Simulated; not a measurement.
# Stack of 2H-WOS under WGe2N4, shifted by a third of the diagonal in a perpendicular field

What dipole does a perpendicular field induce in the stack of 2H-WOS under WGe2N4, shifted by a third of the diagonal, and does the gap follow? A positive field points along +c.

Method: plane-wave DFT, LDA, built-in PAW.

## (1) The structure

The cell holds 10 atoms: 1 S, 2 W, 1 O, 4 N and 2 Ge. Its edges and angles: a = 3.036 Å, b = 3.036 Å, c = 57.837 Å, α = 90.0°, β = 90.0°, γ = 120.0°. Regions: layer 1: 2H-WOS, 3 atoms (1 S, 1 W and 1 O); layer 2: WGe2N4, 7 atoms (4 N, 2 Ge and 1 W). Vacuum lies along c.

As a file:

```xyz
10
Lattice="3.0365 0.0000 0.0000 -1.5182 2.6297 0.0000 0.0000 0.0000 57.8367" Properties=species:S:1:pos:R:3
S     0.0000    1.7531   22.2000
W     0.0000    0.0000   24.0122
O     0.0000    1.7531   25.2222
N     0.0000    1.7531   28.2722
Ge    1.5182    0.8766   28.8600
N     1.5182    0.8766   30.7000
W     0.0000    1.7531   31.9545
N     1.5182    0.8766   33.2090
Ge    1.5182    0.8766   35.0490
N     0.0000    1.7531   35.6367
```

## (2) Relaxing the slab

The starting cell is a guess, so the in-plane lattice and the atoms are relaxed first, with the slab cut off from its images along the normal.

input.yaml

```yaml
crystal:
  lattice:
    - [3.036478, 0.0, 0.0]
    - [-1.518239, 2.629667086, 0.0]
    - [0.0, 0.0, 57.8367324425]
  atoms:
    - { symbol: S, position: [0.3333333333, 0.6666666667, 0.3838391116] }
    - { symbol: W, position: [0.0, 0.0, 0.4151715125] }
    - { symbol: O, position: [0.3333333333, 0.6666666667, 0.4360931677] }
    - { symbol: "N", position: [0.3333333333, 0.6666666667, 0.4888278204] }
    - { symbol: Ge, position: [0.6666666667, 0.3333333333, 0.4989902915] }
    - { symbol: "N", position: [0.6666666667, 0.3333333333, 0.5308039837] }
    - { symbol: W, position: [0.3333333333, 0.6666666667, 0.5524943544] }
    - { symbol: "N", position: [0.6666666667, 0.3333333333, 0.574184725] }
    - { symbol: Ge, position: [0.6666666667, 0.3333333333, 0.6059984172] }
    - { symbol: "N", position: [0.3333333333, 0.6666666667, 0.6161608884] }
  periodic: [true, true, false]
kpoints:
  mp_grid: { grid: [12, 12, 1] }
hamiltonian:
  xc: lda
scf:
  occupations: { method: fermi_dirac, width: 0.05 }
  convergence: { dr2_threshold: 1.0e-09 }
relax:
  f_tol: 0.004
  max_steps: 90
  cell: {}
output:
  write_potential: true
  write_density: true
  volumetric_format: npy
```

On the command line:

```console
$ dft run input.yaml --threads 4 --pin off --max-ram 6144MiB --backend cpu --events-out ev --progress --plain --runs-dir out
```

Numbers of over 12 decimals in the logs are rounded to 6 here.

Output:

```text
Warning: relax.cell: scf.convergence.dr2_threshold = 1e-9 eV is looser than the 1.82056368578e-10 eV advised for a relaxation that steers and ends on the stress (1e-10 eV for each atom of the cell: 10, times the square of relax.cell.stress_2d_tol = 0.05 N/m over 23.4 Å (the atoms' height at the walk's start and 5 Å past either face), 2.133e-2 GPa, over a crystal's default 0.05). What an SCF threshold leaves in a stress goes as its square root, and in the free energy as the threshold itself, and one threshold admits the most on a small cell: [figures from the program's tests cut] Set scf.convergence.dr2_threshold to 1.82056368578e-10 eV or tighter. [rest of the remark cut]
Engine: dft, aarch64-unknown-linux-gnu
Pseudopotentials: kind: paw
Pseudopotential: S, paw, valence charge 6, recommended cutoff 420 eV (normal), S.paw
Pseudopotential: W, paw, valence charge 14, recommended cutoff 420 eV (normal), W.paw
Pseudopotential: O, paw, valence charge 6, recommended cutoff 420 eV (normal), O.paw
Pseudopotential: N, paw, valence charge 5, recommended cutoff 420 eV (normal), N.paw
Pseudopotential: Ge, paw, valence charge 14, recommended cutoff 420 eV (normal), Ge.paw
Functional definition: SPW92
  exchange = slater_x
  correlation = pw_c
Crystal: 10 atoms, lattice volume = 461.822 Å³
Basis set: ecut = 420 eV, 8965 PW (Γ)
Bands: 54, of which v1, the nominal top of the filled ones, is band 44 counted from 1 (43 counted from 0)
Symmetry: 6 space group operations
Space group: P3m1 (ITA 156), of the structure as read, at distance tolerance 7.7e-5 Å
k-points: 19 of 144 (time reversal used)
Non-local potential: S, projectors of the file, l = 0: 2, l = 1: 2, l = 2: 2
Non-local potential: W, projectors of the file, l = 0: 3, l = 1: 2, l = 2: 2, l = 3: 1
Non-local potential: O, projectors of the file, l = 0: 2, l = 1: 2, l = 2: 1
Non-local potential: N, projectors of the file, l = 0: 2, l = 1: 2, l = 2: 1
Non-local potential: Ge, projectors of the file, l = 0: 2, l = 1: 2, l = 2: 3, l = 3: 1
PAW form: soft (Blöchl's): semilocal exchange-correlation on the pseudo side does not see the compensation charge
PAW frozen core: S, regenerated for the run's functional, and the local potential with it (the file was generated under x = pbe(κ = 0.804, μ = 0.219515), c = pbe(β = 0.066725))
PAW frozen core: W, regenerated for the run's functional, and the local potential with it (the file was generated under x = pbe(κ = 0.804, μ = 0.219515), c = pbe(β = 0.066725))
PAW frozen core: O, regenerated for the run's functional, and the local potential with it (the file was generated under x = pbe(κ = 0.804, μ = 0.219515), c = pbe(β = 0.066725))
PAW frozen core: N, regenerated for the run's functional, and the local potential with it (the file was generated under x = pbe(κ = 0.804, μ = 0.219515), c = pbe(β = 0.066725))
PAW frozen core: Ge, regenerated for the run's functional, and the local potential with it (the file was generated under x = pbe(κ = 0.804, μ = 0.219515), c = pbe(β = 0.066725))
PAW one-centre angular grid: S, 110 points (default); XC on 64 Gauss nodes
PAW one-centre angular grid: W, 590 points (default); XC on 64 Gauss nodes
PAW one-centre angular grid: O, 110 points (default); XC on 64 Gauss nodes
PAW one-centre angular grid: N, 110 points (default); XC on 64 Gauss nodes
PAW one-centre angular grid: Ge, 590 points (default); XC on 64 Gauss nodes
Initial density: superposition of atomic densities (neutral atoms: chi_scale 0, normalization atom), corrected by the library's trained network
Initial wavefunctions: pseudopotential atomic-orbital guess
Functional: x = slater, c = lda
SCF iter   1: F=—  HF=-31614.753796 eV  |F-HF|=—  |Δ(HF+E_count)|=         —  Δρ=7.82e-3  dr2=5.38e-1  ethr=1.77e-3  ⟨swp⟩=13.4  Hψ=6659  notcnv=0  defer=3
preconditioner: auto → Resta (q_TF=auto, 2.070 Å⁻¹)  ε∞=1.9  [insulator: Δε(μ)=0.893 eV  Ē_g=15.454 eV  σ=0.050 eV  W_gap=1.00  n_scr=38 (ndim 8)  ℏωp=14.7 eV  f_vac=0.712  D(μ)=0.00/eV (n_scr^D=0)  ε∞_Penn≈1.9  vacuum switching on, ρ_ref=1.7e-2 e/Å³]
SCF iter   2: F=—  HF=-31614.750528 eV  |F-HF|=—  |Δ(HF+E_count)|=   3.27e-3  Δρ=6.84e-3  dr2=8.86e-1  ethr=6.12e-4  ⟨swp⟩=4.2  Hψ=2451  notcnv=0  defer=49
preconditioner: auto → LDOS  [insulator: Δε(μ)=0.421 eV  Ē_g=15.389 eV  σ=0.050 eV  W_gap=0.97  n_scr=38 (ndim 8)  ℏωp=14.7 eV  f_vac=0.712  D(μ)=0.08/eV (n_scr^D=2)  ε∞_Penn≈1.9  β→1.0]
SCF iter   3: F=—  HF=-31614.659481 eV  |F-HF|=—  |Δ(HF+E_count)|=   9.10e-2  Δρ=2.36e-3  dr2=9.28e-2  ethr=6.12e-4  ⟨swp⟩=4.1  Hψ=1700  notcnv=0  defer=44
SCF iter   4: F=—  HF=-31614.659121 eV  |F-HF|=—  |Δ(HF+E_count)|=   3.59e-4  Δρ=2.32e-3  dr2=5.68e-2  ethr=1.05e-4  ⟨swp⟩=3.1  Hψ=2061  notcnv=0  defer=47
SCF iter   5: F=—  HF=-31614.651297 eV  |F-HF|=—  |Δ(HF+E_count)|=   7.82e-3  Δρ=7.55e-4  dr2=1.12e-2  ethr=6.45e-5  ⟨swp⟩=2.7  Hψ=1751  notcnv=0  defer=46
SCF iter   6: F=—  HF=-31614.650075 eV  |F-HF|=—  |Δ(HF+E_count)|=   1.22e-3  Δρ=3.43e-4  dr2=1.89e-3  ethr=1.27e-5  ⟨swp⟩=2.9  Hψ=1760  notcnv=0  defer=46
SCF iter   7: F=—  HF=-31614.649846 eV  |F-HF|=—  |Δ(HF+E_count)|=   2.29e-4  Δρ=1.63e-4  dr2=1.49e-4  ethr=2.15e-6  ⟨swp⟩=2.8  Hψ=1642  notcnv=0  defer=46
SCF iter   8: F=—  HF=-31614.649829 eV  |F-HF|=—  |Δ(HF+E_count)|=   1.64e-5  Δρ=5.04e-5  dr2=1.45e-5  ethr=1.70e-7  ⟨swp⟩=3.5  Hψ=2229  notcnv=0  defer=44
SCF iter   9: F=—  HF=-31614.649827 eV  |F-HF|=—  |Δ(HF+E_count)|=   1.92e-6  Δρ=3.30e-5  dr2=5.94e-6  ethr=1.65e-8  ⟨swp⟩=3.3  Hψ=2221  notcnv=0  defer=44
SCF iter  10: F=—  HF=-31614.649759 eV  |F-HF|=—  |Δ(HF+E_count)|=   6.78e-5  Δρ=1.15e-5  dr2=1.02e-6  ethr=6.75e-9  ⟨swp⟩=3.5  Hψ=2247  notcnv=0  defer=44
SCF iter  11: F=—  HF=-31614.649759 eV  |F-HF|=—  |Δ(HF+E_count)|=   1.54e-8  Δρ=4.63e-6  dr2=5.16e-8  ethr=1.16e-9  ⟨swp⟩=2.7  Hψ=1663  notcnv=0  defer=44
SCF iter  12: F=—  HF=-31614.649760 eV  |F-HF|=—  |Δ(HF+E_count)|=   7.55e-8  Δρ=1.65e-6  dr2=1.36e-8  ethr=5.87e-11  ⟨swp⟩=3.5  Hψ=2205  notcnv=0  defer=44
SCF iter  13: F=—  HF=-31614.649760 eV  |F-HF|=—  |Δ(HF+E_count)|=   5.33e-9  Δρ=5.76e-7  dr2=1.11e-9  ethr=1.54e-11  ⟨swp⟩=3.1  Hψ=2025  notcnv=0  defer=44
SCF iter  14: F=-31614.649760 eV  HF=-31614.649760 eV  |F-HF|=2.33e-10  |Δ(HF+E_count)|=  7.49e-10  Δρ=2.36e-7  dr2=2.27e-10  ethr=1.14e-12  ⟨swp⟩=13.4  Hψ=8847  notcnv=0
SCF 1 converged in 14 iterations: F = -31614.649760 eV  dr2 = 2.27e-10
  greatest PAW one-centre occupation: 1.000 electrons in one spin orbital (limit 2), on the W atom at site 6 (counted from 0), in its partial waves of l = 0
[...]
relax step   4: F+E_penalty+E_count = -31615.56385112 eV  Δ(F+E_penalty+E_count) = -9.341e-3 eV  max|allowed force component| = 1.325e-1 eV/Å  Δτ_max = 0.0274 Å  P = -0.668 N/m  Ω = 440.384 Å³  energy of the carried Pulay correction = +2.034e-2 eV  fix = [c, alpha, beta]  reactions: c -0.000 N/m  (11 SCF iters, accepted)
[...]
relax step   5: F+E_penalty+E_count = -31615.56526828 eV  Δ(F+E_penalty+E_count) = -1.417e-3 eV  max|allowed force component| = 9.424e-3 eV/Å  Δτ_max = 0.0056 Å  P = -0.034 N/m  Ω = 440.143 Å³  energy of the carried Pulay correction = +2.057e-2 eV  fix = [c, alpha, beta]  reactions: c -0.000 N/m  (10 SCF iters, accepted)
[...]
relax step   6: F+E_penalty+E_count = -31615.56530672 eV  Δ(F+E_penalty+E_count) = -3.844e-5 eV  max|allowed force component| = 7.026e-4 eV/Å  Δτ_max = 0.0006 Å  P = +0.002 N/m  Ω = 440.107 Å³  energy of the carried Pulay correction = +2.061e-2 eV  fix = [c, alpha, beta]  reactions: c +0.000 N/m  (8 SCF iters, accepted)
[...]
relax step   7: F+E_penalty+E_count = -31615.54939452 eV  Δ(F+E_penalty+E_count) = +1.591e-2 eV  max|allowed force component| = 1.512e-3 eV/Å  Δτ_max = 0.0000 Å  P = -0.387 N/m  Ω = 440.107 Å³  fix = [c, alpha, beta]  reactions: c -0.000 N/m  stress off target by 3.87e-1 N/m on what of the cell is left free  SCF on the basis re-selected at this cell (its energy is not comparable with the rows above)  (8 SCF iters)
[...]
relax step   8: F+E_penalty+E_count = -31615.54981384 eV  Δ(F+E_penalty+E_count) = -4.193e-4 eV  max|allowed force component| = 2.452e-3 eV/Å  Δτ_max = 0.0019 Å  P = +0.018 N/m  Ω = 439.740 Å³  energy of the carried Pulay correction = +3.453e-4 eV  fix = [c, alpha, beta]  reactions: c +0.000 N/m  (9 SCF iters, accepted)
iter 1 solved again at ethr=1.92e-7 eV; its pass at ethr=3.10e-3 eV (dr2=1.69e-4 eV) is discarded
SCF iter   1: F=—  HF=-31615.549543 eV  |F-HF|=—  |Δ(HF+E_count)|=         —  Δρ=3.58e-6  dr2=1.37e-8  ethr=1.92e-7  ⟨swp⟩=7.4  Hψ=12755  notcnv=0
eigensolver tolerance schedule: the retry pair's looser diagonalisation over-reported the residual by 12346.55 of it (diagonalisation noise at 3.22 of the residual, at the tolerance the schedule requests for it); recorded, not acted on — ethr = c·dr2/N_el stays at c = 1.0e-1
preconditioner: auto → Resta (q_TF=auto, 2.087 Å⁻¹)  ε∞=1.9  [insulator: Δε(μ)=0.678 eV  Ē_g=15.953 eV  σ=0.050 eV  W_gap=1.00  n_scr=38 (ndim 8)  ℏωp=15.0 eV  f_vac=0.715  D(μ)=0.00/eV (n_scr^D=0)  ε∞_Penn≈1.9  vacuum switching on, ρ_ref=1.8e-2 e/Å³]
SCF iter   2: F=—  HF=-31615.549463 eV  |F-HF|=—  |Δ(HF+E_count)|=   8.01e-5  Δρ=2.02e-6  dr2=1.78e-8  ethr=1.55e-11  ⟨swp⟩=7.8  Hψ=5117  notcnv=0
SCF iter   3: F=—  HF=-31615.549463 eV  |F-HF|=—  |Δ(HF+E_count)|=   2.51e-9  Δρ=1.27e-6  dr2=9.56e-9  ethr=1.55e-11  ⟨swp⟩=3.2  Hψ=1946  notcnv=0
SCF iter   4: F=—  HF=-31615.549463 eV  |F-HF|=—  |Δ(HF+E_count)|=   1.87e-9  Δρ=6.76e-7  dr2=2.29e-9  ethr=1.09e-11  ⟨swp⟩=3.0  Hψ=1771  notcnv=0
SCF iter   5: F=-31615.549463 eV  HF=-31615.549463 eV  |F-HF|=1.40e-9  |Δ(HF+E_count)|=  7.89e-10  Δρ=3.86e-7  dr2=4.52e-10  ethr=1.14e-12  ⟨swp⟩=18.0  Hψ=10581  notcnv=0
SCF 9 converged in 5 iterations: F = -31615.549463 eV  dr2 = 4.52e-10
relax step   9: F+E_penalty+E_count = -31615.54946272 eV  Δ(F+E_penalty+E_count) = +3.511e-4 eV  max|allowed force component| = 2.456e-3 eV/Å  Δτ_max = 0.0000 Å  P = +0.013 N/m  Ω = 439.740 Å³  fix = [c, alpha, beta]  reactions: c +0.000 N/m  stress off target by 1.29e-2 N/m on what of the cell is left free  SCF on the basis re-selected at this cell (its energy is not comparable with the rows above)  (5 SCF iters)
basis re-selected at this cell: Δ(F+E_penalty+E_count) = +3.511e-4 eV, ΔP = -0.005 N/m vs the last step (what re-selecting the basis moved, of the pressure what is left beyond the Pulay correction that the steps carried, after the strain that the cell walked since its last selection, with what the two solves' SCF thresholds leave and, on support functions, any second-order correction that the steps lacked; it is no m [...]
WARN: The output density's exchange-correlation potential varies sharply where the density is thin. Do not read a vacuum level from v_tot or v_xc, or from such a field of the output density. On a cell that repeats whose density bears no net charge and no dipole along the vacuum's axis use v_es (v_loc + v_h of the components); under efield.dipole_correction with no amplitude use v_es + v_field, which holds any externa [...]
SCF converged after 5 iterations
Free energy (F): -31615.549463 eV
Harris-Foulkes:  -31615.549463 eV  (|F-HF|=1.40e-9)
Internal energy: -31615.549414 eV  (E = F + TS)
E sigma→0 (E₀):  -31615.549438 eV
Entropy (-TS):   -0.000049 eV (-0.005 meV/atom)
Fermi energy:    -4.526352 eV
--- Per-component energies (eV) ---
  E_band       = -2120.257957
  E_kinetic    = 1939.751071
  E_local      = -879399.085983  (includes V_loc(G=0)·N_el)
  E_nonlocal   = 1132.839400
  E_hartree    = 438167.186530
  E_xc         = -1089.274706
  E_vxc        = -1096.182873  (∫ρ·V_xc dr)
  E_paw        = -21699.116129  (= ΣΔE_a)
  E_vpaw       = -1031.948188  (= ΣTr[D̂ρ^β])
  E_aug_tail   = 0.003260  (compensation charges beyond the density's cutoff)
  E_ewald      = 429327.193891
  E_core_change = 4.953253  (= ΣΔE_core)
  E_smearing   = -0.000049  (= −TS)
  E_closure    = -0.000000  (closes the sum)
  Σ components = -31615.549463   (vs F -31615.549463, Δ=0.00e0)
--- Forces (eV/Å), atoms counted from 1 ---
  atom   1  S      0.00000000     0.00000000    -0.00100610
  atom   2  W      0.00000000     0.00000000     0.00000118
  atom   3  O     -0.00000000    -0.00000000     0.00139730
  atom   4  N      0.00000000    -0.00000000     0.00041663
  atom   5  Ge    -0.00000000     0.00000000    -0.00046818
  atom   6  N      0.00000000    -0.00000000    -0.00233973
  atom   7  W      0.00000000    -0.00000000     0.00007067
  atom   8  N      0.00000000    -0.00000000     0.00255544
  atom   9  Ge    -0.00000000     0.00000000     0.00029209
  atom  10  N      0.00000000    -0.00000000     0.00007168
  max |Σ_I F_I| component: 9.91e-4 eV/Å
--- 2D stress c σ (N/m, compression-positive) ---
        0.012897      -0.000000       0.000000
       -0.000000       0.012897       0.000000
        0.000000       0.000000       0.000000
  P = ½ c Tr σ = 0.0129 N/m
--- Band table (eV; the first three rows and the last of 19) ---
  k-point 0: bands = [... 40 lower, -7.6628, -7.0950, -5.7880, -4.9311, -3.3662, -3.3662, -2.7956, -2.7956, ... 6 higher]
  k-point 1: bands = [... 40 lower, -7.7968, -6.9364, -5.9140, -4.8923, -3.4867, -3.3437, -3.0207, -2.6590, ... 6 higher]
  k-point 2: bands = [... 40 lower, -8.1397, -6.9708, -6.3897, -5.2567, -3.7090, -3.3817, -3.1152, -2.6543, ... 6 higher]
  k-point 18: bands = [... 40 lower, -7.4733, -6.9061, -6.8362, -5.4595, -4.2145, -3.2487, -2.6524, -1.5781, ... 6 higher]
  the weakly bound empty levels are not read free of the cell's end (no_gap_told)
--- Relaxed structure (7 steps of the walk, 7 accepted, 2 SCFs on fresh bases) ---
  F+E_penalty+E_count = -31615.54946272 eV   max|allowed force component| = 2.456e-3 eV/Å   (the final SCF, on the basis selected at the relaxed cell)
  cell:  # Å, volume = 439.7400 Å³
    - [2.962994, 0, 0]
    - [-1.481497, 2.566028, 0]
    - [0, 0, 57.8367324425]
  atoms:
    - { symbol: S, position: [0.333333, 0.666667, 0.385865] }
    - { symbol: W, position: [-2.4530771628948192e-17, -3.6199292815160815e-17, 0.413891] }
    - { symbol: O, position: [0.333333, 0.666667, 0.433628] }
    - { symbol: N, position: [0.333333, 0.666667, 0.489163] }
    - { symbol: Ge, position: [0.666667, 0.333333, 0.499715] }
    - { symbol: N, position: [0.666667, 0.333333, 0.531807] }
    - { symbol: W, position: [0.333333, 0.666667, 0.552740] }
    - { symbol: N, position: [0.666667, 0.333333, 0.573674] }
    - { symbol: Ge, position: [0.666667, 0.333333, 0.605763] }
    - { symbol: N, position: [0.333333, 0.666667, 0.616319] }
```

Elapsed: 3.2 min, on 4 threads of Arm Neoverse V1, shared host; peak memory 1.1 GiB.

The steps of the relaxation:

```csv
step,energy less that of the first step (eV),largest force component (eV/Å),volume (Å³)
1,0.0000,3.5819,461.82
2,-0.8253,1.4512,447.87
3,-0.9048,0.4125,437.21
4,-0.9141,0.1325,440.38
5,-0.9155,0.0094,440.14
6,-0.9155,0.0007,440.11
7*,-0.8996,0.0015,440.11
8,-0.9001,0.0025,439.74
9*,-0.8997,0.0025,439.74
```

Relaxation steps marked * repeat the geometry before them on a plane-wave basis chosen anew for their cell, so energy and pressure can jump there.

The run keeps the 6 symmetry operations that it works with, so distortions that break them were not tested.

```csv
cell as run,before,after,change
a (Å),3.036,2.963,-2.4 %
b (Å),3.036,2.963,-2.4 %
```

The atoms that moved most (Å, along periodic axes as changes of fractional coordinates times the final cell, across vacuum about the mean position):

```csv
atom,dx,dy,dz,length
O3,0.000,0.000,-0.143,0.143
S1,0.000,0.000,0.117,0.117
W2,0.000,0.000,-0.074,0.074
N6,0.000,0.000,0.058,0.058
Ge5,0.000,0.000,0.042,0.042
N8,0.000,0.000,-0.030,0.030
N4,0.000,0.000,0.019,0.019
W7,0.000,0.000,0.014,0.014
```

The relaxed structure:

```xyz
10
Lattice="2.9630 0.0000 0.0000 -1.4815 2.5660 0.0000 0.0000 0.0000 57.8367" Properties=species:S:1:pos:R:3
S     0.0000    1.7107   22.3172
W     0.0000    0.0000   23.9381
O     0.0000    1.7107   25.0796
N     0.0000    1.7107   28.2916
Ge    1.4815    0.8553   28.9019
N     1.4815    0.8553   30.7580
W     0.0000    1.7107   31.9687
N     1.4815    0.8553   33.1794
Ge    1.4815    0.8553   35.0354
N     0.0000    1.7107   35.6459
```

The lattice constant a goes from 3.036 to 2.963 Å.

[end of part 1 of 3]

[Logs are printed without paths, hosts, clocks, repeated set-up lines and the standing remarks that a program may print on its own settings, such as how far it seeks lower states.]

[Hosts, paths, dates, database ids (printed as entryN), source tags and the programs' standing remarks are cut or masked in the printed files.]

[Maps of the electrostatic potential energy from the program leave out the sawtooth potential of an applied field or a dipole correction, so their vacuum need not be flat; planar profiles and work functions include it.]
